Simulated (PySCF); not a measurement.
Gas-phase reaction: SiHF + 3 SiH3F ⇌ 2 SiH4 + 2 SiHF2

Computed with PySCF (xtb for GFN2) and rigid-rotor harmonic-oscillator thermochemistry at 1 bar. † marks an energy on the PBE0/def2-TZVP geometry and frequencies; other levels use their own. MP2 and CCSD(T) freeze the core. 6-31G* has spherical d functions here. Open shells (unrestricted): SiHF2 (multiplicity 2); the rest are closed-shell singlets. GFN2 has no spin-polarisation term. B3LYP is the form with VWN-RPA correlation. SiHF, SiHF2: computed as isolated molecules; such fragments, hydroxides, amides, oligomers or adducts are transient or little studied in the gas. MP2 isn't extrapolated to the basis-set limit. CCSD(T) isn't extrapolated to the basis-set limit.

```json
[
 {"level": "B3LYP/6-31G*", "ΔH°(298 K), kJ": "96"},
 {"level": "BLYP/def2-TZVP†", "ΔH°(298 K), kJ": "98"},
 {"level": "CCSD(T)/def2-SVP†", "ΔH°(298 K), kJ": "…"},
 {"level": "GFN2-xTB", "ΔH°(298 K), kJ": "253"},
 {"level": "HF/6-31G*", "ΔH°(298 K), kJ": "64"},
 {"level": "MP2/def2-SVP†", "ΔH°(298 K), kJ": "…"},
 {"level": "MP2/def2-TZVPP†", "ΔH°(298 K), kJ": "…"},
 {"level": "PBE0/def2-QZVP†", "ΔH°(298 K), kJ": "78"},
 {"level": "PBE0/def2-TZVP", "ΔH°(298 K), kJ": "78"},
 {"level": "r2SCAN/def2-TZVP†", "ΔH°(298 K), kJ": "…"},
 {"level": "ωB97X-V/def2-TZVP†", "ΔH°(298 K), kJ": "107"}
]
```

Question: What belongs in the gaps?

Answer: 
- CCSD(T)/def2-SVP†, ΔH°(298 K), kJ: 116
- MP2/def2-SVP†, ΔH°(298 K), kJ: 99
- MP2/def2-TZVPP†, ΔH°(298 K), kJ: 100
- r2SCAN/def2-TZVP†, ΔH°(298 K), kJ: 59
